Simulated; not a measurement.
## AlP (zincblende (110) film, 5 layers): converging the G0W0 gap

How do accuracy and time trade against each other in G0W0 on AlP (zincblende (110) film, 5 layers)?

Calculated with an electronic-structure code; G0W0 on LDA, plane waves, PAW; PAW set soft_1.

### 1. Starting point

The cell holds 10 atoms: 5 Al and 5 P. Its edges and angles: a = 3.854 Å, b = 5.451 Å, c = 39.200 Å, α = 90.0°, β = 90.0°, γ = 90.0°. It derives from AlP. Vacuum lies along c.

The structure was relaxed with LDA (ions only). The runs that relaxed it are not among those shown. The Coulomb interaction is cut off across the vacuum.

### 2. 277 empty bands, screening to 28 eV

G0W0 replaces the xc potential by the self-energy, built once from these orbitals. Only a window of levels is corrected, while the sums run over the empty bands that the input names. This step takes PAW set soft_1 files.

input.yaml

```yaml
crystal:
  lattice:
    - [3.8544390642, 0.0, 0.0]
    - [0.0, 5.451, 0.0]
    - [0.0, 0.0, 39.2]
  atoms:
    - { symbol: Al, position: [0.0, 0.0548400887, 0.4135575912] }
    - { symbol: P, position: [0.5, 0.2577669163, 0.3977603156] }
    - { symbol: Al, position: [0.5, 0.4767593414, 0.4492904226] }
    - { symbol: P, position: [0.0, 0.7266113576, 0.4511947994] }
    - { symbol: Al, position: [0.0, -0.0181244554, 0.5] }
    - { symbol: P, position: [0.5, 0.2361690473, 0.5] }
    - { symbol: Al, position: [0.5, 0.4767593414, 0.5507095774] }
    - { symbol: P, position: [0.0, 0.7266113576, 0.5488052006] }
    - { symbol: Al, position: [0.0, 0.0548400887, 0.5864424088] }
    - { symbol: P, position: [0.5, 0.2577669163, 0.6022396844] }
  periodic: [true, true, false]
kpoints:
  mp_grid: { grid: [4, 2, 1] }
hamiltonian:
  xc: lda
  pseudopotentials: { kind: paw, paw: { folder: soft_1 }, xc_functional: pbe }
scf:
  occupations: { method: fixed }
gw:
  n_empty_bands: 277
  ecut_chi: 28
  qp_bands: [v3, c3]
  qp_kpoints: band_edges
  screening: { model: contour_deformation }
```

Command:

```
dft run input.yaml --threads 8 --pin off --max-ram 17510MiB --backend cpu --events-out ev --progress --plain --runs-dir out
```

Numbers of over 12 decimals in the logs are rounded to 6 here.

The program printed:

```text
Engine: dft, aarch64-unknown-linux-gnu
Pseudopotentials: kind: paw
Pseudopotential: Al, paw, valence charge 3, recommended cutoff 420 eV (normal), soft_1/Al.paw
Pseudopotential: P, paw, valence charge 5, recommended cutoff 420 eV (normal), soft_1/P.paw
Functional definition: SPW92
  exchange = slater_x
  correlation = pw_c
Crystal: 10 atoms, lattice volume = 823.613 Å³
Basis set: ecut = 420 eV, 16101 PW (Γ)
Bands: 30, of which v1, the nominal top of the filled ones, is band 20 counted from 1 (19 counted from 0)
Symmetry: 4 space group operations
Space group: Pmm2 (ITA 25), of the structure as read, at distance tolerance 9.4e-5 Å
k-points: 6 of 8
Non-local potential: Al, projectors of the file, l = 0: 2, l = 1: 2, l = 2: 1
Non-local potential: P, projectors of the file, l = 0: 2, l = 1: 2, l = 2: 1
PAW form: soft (Blöchl's): semilocal exchange-correlation on the pseudo side does not see the compensation charge
PAW frozen core: Al, regenerated for the run's functional, and the local potential with it (the file was generated under x = pbe(κ = 0.804, μ = 0.219515), c = pbe(β = 0.066725))
PAW frozen core: P, regenerated for the run's functional, and the local potential with it (the file was generated under x = pbe(κ = 0.804, μ = 0.219515), c = pbe(β = 0.066725))
PAW one-centre angular grid: Al, 110 points (default); XC on 64 Gauss nodes
PAW one-centre angular grid: P, 110 points (default); XC on 64 Gauss nodes
Initial density: superposition of atomic densities (neutral atoms: chi_scale 0, normalization atom)
Initial wavefunctions: pseudopotential atomic-orbital guess
Functional: x = slater, c = lda
SCF iter   1: F=—  HF=-6200.264942 eV  |F-HF|=—  |Δ(HF+E_count)|=         —  Δρ=2.45e-2  dr2=8.42e0  ethr=3.10e-3  ⟨swp⟩=7.2  Hψ=1073  notcnv=0  defer=45
preconditioner: auto → Resta (q_TF=auto, 1.648 Å⁻¹)  ε∞=1.9  [insulator: Δε(μ)=1.779 eV  Ē_g=8.552 eV  n_scr=56 (ndim 8)  ℏωp=8.2 eV  f_vac=0.685  ε∞_Penn≈1.9  vacuum switching on, ρ_ref=5.3e-3 e/Å³]
SCF iter   2: F=—  HF=-6197.493538 eV  |F-HF|=—  |Δ(HF+E_count)|=    2.77e0  Δρ=9.64e-3  dr2=7.58e-1  ethr=3.10e-3  ⟨swp⟩=4.7  Hψ=510  notcnv=0  defer=45
SCF iter   3: F=—  HF=-6197.266824 eV  |F-HF|=—  |Δ(HF+E_count)|=   2.27e-1  Δρ=2.98e-3  dr2=7.30e-2  ethr=1.90e-3  ⟨swp⟩=2.7  Hψ=249  notcnv=0  defer=45
SCF iter   4: F=—  HF=-6197.250705 eV  |F-HF|=—  |Δ(HF+E_count)|=   1.61e-2  Δρ=6.22e-4  dr2=1.22e-2  ethr=1.82e-4  ⟨swp⟩=4.0  Hψ=373  notcnv=0  defer=48
SCF iter   5: F=—  HF=-6197.249045 eV  |F-HF|=—  |Δ(HF+E_count)|=   1.66e-3  Δρ=2.67e-4  dr2=3.48e-3  ethr=3.06e-5  ⟨swp⟩=3.5  Hψ=294  notcnv=0  defer=48
SCF iter   6: F=—  HF=-6197.248557 eV  |F-HF|=—  |Δ(HF+E_count)|=   4.88e-4  Δρ=1.16e-4  dr2=1.04e-4  ethr=8.70e-6  ⟨swp⟩=2.8  Hψ=286  notcnv=0  defer=48
SCF iter   7: F=—  HF=-6197.248613 eV  |F-HF|=—  |Δ(HF+E_count)|=   5.69e-5  Δρ=3.07e-5  dr2=1.36e-5  ethr=2.61e-7  ⟨swp⟩=3.5  Hψ=382  notcnv=0  defer=48
SCF iter   8: F=—  HF=-6197.248614 eV  |F-HF|=—  |Δ(HF+E_count)|=   5.04e-7  Δρ=8.30e-6  dr2=9.70e-7  ethr=3.41e-8  ⟨swp⟩=3.0  Hψ=335  notcnv=0  defer=47
SCF iter   9: F=—  HF=-6197.248614 eV  |F-HF|=—  |Δ(HF+E_count)|=   1.10e-7  Δρ=2.23e-6  dr2=1.20e-7  ethr=2.50e-10  ⟨swp⟩=23.5  Hψ=1542  notcnv=0
SCF iter  10: F=-6197.248614 eV  HF=-6197.248614 eV  |F-HF|=1.00e-11  |Δ(HF+E_count)|=   3.71e-9  Δρ=5.88e-7  dr2=6.19e-9  ethr=2.50e-10  ⟨swp⟩=2.0  Hψ=298  notcnv=0
SCF 1 converged in 10 iterations: F = -6197.248614 eV  dr2 = 6.19e-9
  greatest PAW one-centre occupation: 0.790 electrons in one spin orbital (limit 2), on the P atom at site 1 (counted from 0), in its partial waves of l = 0
NSCF: frozen V_eff on 6 k-points
G₀W₀ screening: q 1/6
[... further progress lines ...]
SCF converged after 10 iterations
Free energy (F): -6197.248614 eV
Harris-Foulkes:  -6197.248614 eV  (|F-HF|=1.00e-11)
Internal energy: -6197.248614 eV  (E = F + TS)
E sigma→0 (E₀):  -6197.248614 eV
Fermi energy:    -5.881866 eV
--- Per-component energies (eV) ---
  E_band       = -403.605405
  E_kinetic    = 455.810415
  E_local      = -46117.178251  (includes V_loc(G=0)·N_el)
  E_nonlocal   = 223.272301
  E_hartree    = 22773.110030
  E_xc         = -545.690513
  E_vxc        = -450.756087  (∫ρ·V_xc dr)
  E_paw        = -4872.981127  (= ΣΔE_a)
  E_vpaw       = -60.967995  (= ΣTr[D̂ρ^β])
  E_aug_tail   = -0.000018  (compensation charges beyond the density's cutoff)
  E_ewald      = 21885.543208
  E_core_change = 0.865341  (= ΣΔE_core)
  E_smearing   = -0.000000  (= −TS)
  E_closure    = -0.000000  (closes the sum)
  Σ components = -6197.248614   (vs F -6197.248614, Δ=0.00e0)
--- Band table (eV; the first three rows and the last of 6) ---
  k-point 0: bands = [... 16 lower, -6.1934, -6.1444, -6.0911, -5.8819, -4.2171, -3.5140, -3.3899, -2.6677, ... 6 higher]
  k-point 1: bands = [... 16 lower, -6.6911, -6.5502, -6.2640, -6.2448, -3.4059, -3.2944, -3.0105, -2.6080, ... 6 higher]
  k-point 2: bands = [... 16 lower, -7.1622, -6.8811, -6.5517, -6.1272, -3.6152, -3.5799, -2.5040, -2.4894, ... 6 higher]
  k-point 5: bands = [... 16 lower, -7.1421, -6.9293, -6.2527, -6.0194, -3.8813, -3.2023, -2.4200, -2.1839, ... 6 higher]
--- G₀W₀: contour deformation, 6 samples at zero and on the imaginary axis and 1 off it, 8 q-points, 277 empty bands' worth ---
  eigenvalues of the whole cell's RPA ε∞ on this k-mesh (on a slab, of 1 + 4πα/V) = 1.2300, 2.8452, 3.8851; static W/v taken at q = 0 is 0.457149
  gw.qp_kpoints: band_edges: 6 of 6 stored k-points solved, in 1 pass; an edge of the gap read off the rows below is read off those points alone
  `?` marks the rows in doubt; gw_qp.tsv's column doubts and the gw_qp event give each row's grounds
    ik  band        ε_KS         Σx   Σc(E_QP)       V_xc       Z   E_QP_lin       E_QP  E_QP is
     0    18     -6.1444   -16.0636     2.0935   -13.9831  0.7410    -6.1315    -6.1315  root
     0    19     -6.0911   -15.3432     1.9427   -13.4286  0.7397    -6.0630    -6.0630  root
     0    20     -5.8819   -15.9924     2.0218   -14.0364  0.7488    -5.8161    -5.8160  root
     0    21     -4.2171    -5.9775    -3.2321    -9.9471  0.7625    -3.4618    -3.4795  root
     0    22     -3.5140    -6.0783    -3.5225   -10.4866  0.7551    -2.5890    -2.6283  root
     0    23     -3.3899    -6.3416    -3.3488   -10.4616  0.7586    -2.5954    -2.6187  root
     1    18     -6.5502   -15.9693     2.1845   -13.7544  0.7375    -6.5806    -6.5806  root
     1    19     -6.2640   -15.0322     2.0228   -12.9764  0.7334    -6.2970    -6.2970  root
     1    20     -6.2448   -14.9371     1.9769   -12.9204  0.7296    -6.2846    -6.2845  root
     1    21     -3.4059    -6.0706    -3.4472   -10.3406  0.7555    -2.5538    -2.5830  root
     1    22     -3.2944    -6.5790    -3.4468   -10.8977  0.7568    -2.3854    -2.4225  root
     1    23     -3.0105    -7.1088    -3.5385   -11.6526  0.7566    -1.9834    -2.0052  root
     2    18     -6.8811   -15.1535     2.1668   -12.9087  0.7272    -6.9592    -6.9590  root
     2    19     -6.5517   -14.8042     2.1308   -12.5384  0.7229    -6.6872    -6.6866  root
     2    20     -6.1272   -14.6362     1.9409   -12.6667  0.7325    -6.1558    -6.1557  root
     2    21     -3.6152    -6.2080    -3.2532   -10.2067  0.7497    -2.8488    -2.8696  root
     2    22     -3.5799    -6.6106    -3.3023   -10.7203  0.7501    -2.7454    -2.7725  root
     2    23     -2.5040    -6.3202    -3.6236   -10.8580  0.7536    -1.5341    -1.5899  root
     3    18     -6.6896   -14.9054     2.0390   -12.8308  0.7288    -6.7252    -6.7251  root
     3    19     -6.3782   -15.0037     2.1111   -12.7912  0.7243    -6.4799    -6.4796  root
     3    20     -6.0163   -15.0261     1.9937   -12.9975  0.7317    -6.0512    -6.0511  root
     3    21     -3.2278    -5.7577    -3.4774   -10.0222  0.7476    -2.4146    -2.4407  root
     3    22     -3.0757    -5.8367    -3.5899   -10.2524  0.7458    -2.2181    -2.2498  root
     3    23     -2.0490    -6.2678    -3.7880   -10.9721  0.7476    -1.0737    -1.1327  root ?
     4    18     -7.1478   -14.8425     2.0444   -12.7723  0.7362    -7.1735    -7.1735  root
     4    19     -6.5479   -14.6200     2.2137   -12.2107  0.7111    -6.7449    -6.7434  root
     4    20     -6.1437   -14.7223     1.9760   -12.6875  0.7257    -6.2027    -6.2026  root
     4    21     -4.9441    -6.3814    -2.9613   -10.0203  0.7604    -4.2529    -4.2664  root
     4    22     -4.1835    -5.5750    -3.2691    -9.5634  0.7515    -3.4486    -3.4643  root
     4    23     -3.4461    -5.2431    -3.3874    -9.3279  0.7682    -2.7332    -2.7487  root
     5    18     -6.9293   -14.8850     2.1521   -12.6080  0.7238    -7.0551    -7.0543  root
     5    19     -6.2527   -15.1876     2.0929   -13.0212  0.7317    -6.3264    -6.3262  root
     5    20     -6.0194   -14.8670     1.9897   -12.8505  0.7279    -6.0462    -6.0462  root
     5    21     -3.8813    -6.0541    -3.3226   -10.1363  0.7542    -3.1005    -3.1217  root
     5    22     -3.2023    -6.1618    -3.4523   -10.4447  0.7399    -2.3421    -2.3717  root
     5    23     -2.4200    -7.4988    -3.4593   -11.9289  0.7579    -1.4251    -1.4491  root ?
```

It took 66 s on 8 threads of Arm Neoverse V1, shared host; peak memory 6.4 GiB; 8.2 min of CPU time.

This step gave:

| Item | Value |
| --- | --- |
| bands summed | 297 |
| plane waves in the screening matrix | 275 |
| q-points in the mesh | 8 |
| G0W0 gap on the mesh | 1.550 eV |
| k of the valence top | 0, 0, 0 |
| k of the conduction bottom | -0.5, 0, 0 |
| starting gap on the mesh | 0.9378 eV |
| Z at the valence top | 0.7488 |
| Z at the conduction bottom | 0.7604 |
| least direct G0W0 gap on the computed points | 1.936 eV |

The gap on the mesh goes from 0.94 eV to 1.55 eV, a correction of +0.61 eV. Between the two edge states, bare exchange in place of the xc potential would open the gap by 5.59 eV, and correlation takes back 4.98 eV.

### 3. 661 empty bands, screening to 50 eV

Another rung: the empty bands reach about as high as the screening cutoff, so the two stay in balance.

Edit input.yaml of step 2 so:

```diff
@@ -24,5 +24,6 @@
   occupations: { method: fixed }
+  convergence: { dr2_threshold: 1.0e-10 }
 gw:
-  n_empty_bands: 277
-  ecut_chi: 28
+  n_empty_bands: 661
+  ecut_chi: 50.0
   qp_bands: [v3, c3]
```

The program printed:

```text
[...]
Crystal: 10 atoms, lattice volume = 823.613 Å³
Basis set: ecut = 420 eV, 16101 PW (Γ)
Bands: 30, of which v1, the nominal top of the filled ones, is band 20 counted from 1 (19 counted from 0)
[... 1 set-up line left out ...]
[...]
k-points: 6 of 8
[...]
SCF iter   1: F=—  HF=-6200.264942 eV  |F-HF|=—  |Δ(HF+E_count)|=         —  Δρ=2.45e-2  dr2=8.42e0  ethr=3.10e-3  ⟨swp⟩=7.2  Hψ=1073  notcnv=0  defer=45
[...]
SCF iter  12: F=-6197.248614 eV  HF=-6197.248614 eV  |F-HF|=4.55e-12  |Δ(HF+E_count)|=  1.05e-10  Δρ=5.53e-8  dr2=3.90e-11  ethr=1.00e-12  ⟨swp⟩=21.0  Hψ=1574  notcnv=0
SCF 1 converged in 12 iterations: F = -6197.248614 eV  dr2 = 3.90e-11
[...]
NSCF: frozen V_eff on 6 k-points
G₀W₀ screening: q 1/6
[... further progress lines ...]
SCF converged after 12 iterations
Free energy (F): -6197.248614 eV
[...]
Internal energy: -6197.248614 eV  (E = F + TS)
E sigma→0 (E₀):  -6197.248614 eV
Fermi energy:    -5.881746 eV
[...]
--- Band table (eV; the first three rows and the last of 6) ---
  k-point 0: bands = [... 16 lower, -6.1933, -6.1443, -6.0910, -5.8817, -4.2169, -3.5139, -3.3898, -2.6676, ... 6 higher]
  k-point 1: bands = [... 16 lower, -6.6910, -6.5501, -6.2639, -6.2446, -3.4057, -3.2943, -3.0104, -2.6079, ... 6 higher]
  k-point 2: bands = [... 16 lower, -7.1621, -6.8810, -6.5515, -6.1271, -3.6151, -3.5798, -2.5039, -2.4893, ... 6 higher]
  k-point 5: bands = [... 16 lower, -7.1420, -6.9292, -6.2526, -6.0192, -3.8811, -3.2022, -2.4199, -2.1838, ... 6 higher]
[...]
0    18     -6.1443   -16.0636     1.8147   -13.9831  0.7332    -6.4120    -6.4102  root
     0    19     -6.0910   -15.3432     1.6784   -13.4286  0.7319    -6.3286    -6.3272  root
     0    20     -5.8817   -15.9924     1.7273   -14.0364  0.7407    -6.1116    -6.1103  root
     0    21     -4.2169    -5.9775    -3.3976    -9.9471  0.7585    -3.6360    -3.6449  root
     0    22     -3.5139    -6.0783    -3.6977   -10.4866  0.7505    -2.7874    -2.8033  root
     0    23     -3.3898    -6.3416    -3.4887   -10.4616  0.7533    -2.7456    -2.7585  root
     1    18     -6.5501   -15.9693     1.9187   -13.7544  0.7301    -6.8486    -6.8463  root
     1    19     -6.2639   -15.0322     1.7710   -12.9764  0.7258    -6.5510    -6.5487  root
[...]
5    20     -6.0192   -14.8670     1.7426   -12.8505  0.7196    -6.2953    -6.2931  root
     5    21     -3.8811    -6.0541    -3.4859   -10.1363  0.7495    -3.2741    -3.2849  root
     5    22     -3.2022    -6.1618    -3.6425   -10.4447  0.7351    -2.5485    -2.5619  root
     5    23     -2.4199    -7.4988    -3.6825   -11.9289  0.7513    -1.6526    -1.6722  root
```

Wall time 5.1 min (8 threads); peak memory 14 GiB; 39 min of CPU time.

Numbers from this step:

```
bands summed                                 : 681
plane waves in the screening matrix          : 663
q-points in the mesh                         : 8
G0W0 gap on the mesh                         : 1.679 eV
k of the valence top                         : 0, 0, 0
k of the conduction bottom                   : -0.5, 0, 0
starting gap on the mesh                     : 0.9378 eV
Z at the valence top                         : 0.7407
Z at the conduction bottom                   : 0.7561
least direct G0W0 gap on the computed points : 2.012 eV
```

Against the run with 4×2×1 mesh, 277 empty bands, screening to 28 eV, PAW set soft_1 files, the gap moves by +0.13 eV.

### 4. The runs together

Times are wall times on 8 threads of Arm Neoverse V1, shared host, good to a factor of about two.

```tsv
mesh	files	frequency	bands summed	cutoff (eV)	start (eV)	G0W0 (eV)	time	host memory (GiB)
4×2×1	PAW set soft_1	contour deformation	297	28	0.938	1.550	66 s	6.4
4×2×1	PAW set soft_1	contour deformation	681	50	0.938	1.679	5.1 min	14
```

How the two edges are built up, in eV (the quasiparticle level is the starting level plus Σx plus Σc less Vxc):

```tsv
run	edge	start	Σx	Σc	Vxc	Z	QP
297 bands	valence top	-5.88	-15.99	2.02	-14.04	0.75	-5.82
297 bands	conduction bottom	-4.94	-6.38	-2.96	-10.02	0.76	-4.27
681 bands	valence top	-5.88	-15.99	1.73	-14.04	0.74	-6.11
681 bands	conduction bottom	-4.94	-6.38	-3.13	-10.02	0.76	-4.43
```

### 5. What came out

```
297 bands, 28 eV                    : 1.550 eV
681 bands, 50 eV                    : 1.679 eV
estimated limit in bands and cutoff : 1.78 eV
mesh and start                      : 4×2×1, LDA
```

In words: A line in one over the bands through the two rungs gives 1.78 eV, +0.10 eV from the top rung; with two points alone it is an unchecked estimate. The rungs stand 0.23 eV (297 bands) and 0.10 eV (681 bands) from it. From 297 to 681 bands the gap moves by +0.13 eV while the time grows 4.7-fold. Σc changes by −0.29 eV at the valence top and −0.16 eV at the conduction bottom, so both edges matter. Mesh or cutoff lie under what a gap needs, so these runs test behaviour and cost; their gaps are not to be quoted. In a film the band edges may be surface states, so its gap need not approach the bulk's. At these cutoffs the gaps of films stand short of the band limit, often by tenths of an eV, while the trend with thickness is less touched. The mesh in the plane is coarse for a sheet; gap and any exciton binding can still move on denser ones.

[Paths, hosts, dates, memory and timing lines, banners, echoed tables and standing remarks are left out of the program output.]

[Logs are printed without paths, hosts, clocks, repeated set-up lines and the standing remarks that a program may print on its own settings, such as how far it seeks lower states.]

[Runs of the session that timed out or met a known fault of the program may be left out.]

[Cells called generated may have been cut or substituted from an entry of the Crystallography Open Database or the Materials Project.]

[Hosts, paths, dates, database ids (printed as entryN), source tags and the programs' standing remarks are cut or masked in the printed files.]
